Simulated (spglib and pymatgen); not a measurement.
```cif
data_Ce4
_chemical_formula_sum 'Ce4'
_space_group_name_H-M_alt 'C2/m'
_space_group_IT_number 12
_space_group_name_Hall '-C 2y'
_cell_length_a 5.72022
_cell_length_b 3.30412
_cell_length_c 5.70437
_cell_angle_alpha 90.000
_cell_angle_beta 109.538
_cell_angle_gamma 90.000
loop_
_atom_site_label
_atom_site_type_symbol
_atom_site_symmetry_multiplicity
_atom_site_Wyckoff_symbol
_atom_site_fract_x
_atom_site_fract_y
_atom_site_fract_z
_atom_site_occupancy
Ce1 Ce 4 i 0.25445 0.00000 0.25007 1
```

Q: Describe the stacking of atomic layers parallel to (100) and the surface mesh of an ideal cut.

A: Surface mesh 3.304 Å × 5.704 Å, angle 90.0°, area 18.85 Å². The stacking repeats (up to a lateral shift) every 2.695 Å. Layers (atoms within 0.1 Å grouped), per mesh:

| layer | height (Å) | atoms | gap to next (Å) |
|---|---|---|---|
| 1 | 0.02 | Ce2 | 2.70 |

Structure: Materials Project mp-567332, relaxed with DFT. By spglib and pymatgen, symprec 0.01 Å.
